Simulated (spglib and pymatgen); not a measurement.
Space group Pmn2₁ (No. 31); a = 7.7276 Å, b = 6.6883 Å, c = 6.3747 Å, α = β = γ = 90.00°

| atom | site | symmetry | x | y | z |
|---|---|---|---|---|---|
| Zn | 2a | m.. | 0.0000 | 0.1596 | 0.0007 |
| Cu | 4b | 1 | 0.2476 | 0.3302 | 0.4977 |
| Sn | 2a | m.. | 0.5000 | 0.1697 | 0.0007 |
| S | 4b | 1 | 0.2406 | 0.3450 | 0.1341 |
| S | 2a | m.. | 0.0000 | 0.8225 | 0.1117 |
| S | 2a | m.. | 0.0000 | 0.1789 | 0.6283 |

In the conventional cell, repeated periodically, the Cu atom at (0.2476, 0.3302, 0.4977) of the first cell is replaced by Sc; no atom relaxes.

What space group results, and how do the sites split?

Triclinic, point group 1 (order 1, from 4), Pearson symbol aP16. Geometry alone; nothing is said of energy. Sites in one of the equivalent settings:

Space group P1 (No. 1); a = 6.3747 Å, b = 6.6883 Å, c = 7.7276 Å, α = 90.00°, β = 90.00°, γ = 90.00°

| atom | site | symmetry | x | y | z |
|---|---|---|---|---|---|
| Zn | 1a | 1 | 0.4993 | 0.1596 | 0.5000 |
| Zn | 1a | 1 | 0.9993 | 0.8404 | 0.0000 |
| Sc | 1a | 1 | 0.5023 | 0.6698 | 0.7524 |
| Cu | 1a | 1 | 0.0023 | 0.3302 | 0.7476 |
| Cu | 1a | 1 | 0.5023 | 0.6698 | 0.2476 |
| Cu | 1a | 1 | 0.0023 | 0.3302 | 0.2524 |
| Sn | 1a | 1 | 0.9993 | 0.8303 | 0.5000 |
| Sn | 1a | 1 | 0.4993 | 0.1697 | 0.0000 |
| S | 1a | 1 | 0.8659 | 0.6550 | 0.7594 |
| S | 1a | 1 | 0.3659 | 0.3450 | 0.7406 |
| S | 1a | 1 | 0.8659 | 0.6550 | 0.2406 |
| S | 1a | 1 | 0.3659 | 0.3450 | 0.2594 |
| S | 1a | 1 | 0.3883 | 0.8225 | 0.5000 |
| S | 1a | 1 | 0.8883 | 0.1775 | 0.0000 |
| S | 1a | 1 | 0.8717 | 0.1789 | 0.5000 |
| S | 1a | 1 | 0.3717 | 0.8211 | 0.0000 |

Coordinates from mp-1190224 of the Materials Project (computed, not measured). By spglib and pymatgen, symprec 0.01 Å.
